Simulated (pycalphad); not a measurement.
CALPHAD calculation (pycalphad, COST 507 light-alloy database (1999)), 1 atm. These are 1990s assessments: newer ones move some temperatures and phases. Amounts are mole fractions of atoms.

### Question
Compare equilibrium and Scheil-Gulliver solidification of Al-9.77Sn-1.12Zn (at.%).

### Answer
Both start at the liquidus, 886 K. In full equilibrium the last liquid goes at 494 K (range 392 K), and at 460 K the alloy holds FCC_A1 + BCT_A5. With no diffusion in the solid (Scheil-Gulliver, steps of 2 K) the liquid lasts to an invariant point at 471 K (range 415 K), where the last 0.04 of it freezes; the solid then holds FCC_A1 0.90, BCT_A5 0.10, HCP_ZN 0.01.

```json
[
 {"last step ahead of the change, T (K)": "886", "liquid left there": "1.00", "liquid composition there (at.%)": "9.8 Sn, 1.1 Zn", "solids forming below it": "FCC_A1"},
 {"last step ahead of the change, T (K)": "488", "liquid left there": "0.10", "liquid composition there (at.%)": "92.8 Sn, 5.7 Zn", "solids forming below it": "BCT_A5 + FCC_A1"},
 {"last step ahead of the change, T (K)": "471", "liquid left there": "0.04", "liquid composition there (at.%)": "85.4 Sn, 13.4 Zn", "solids forming below it": "BCT_A5 + FCC_A1 + HCP_ZN"}
]
```
Solids once formed stay as they are in this model, so peritectic reactions do not proceed; the changes are located to one step.

FCC_A1 is fcc; HCP_ZN is hcp (Zn); BCT_A5 is bct (Sn).
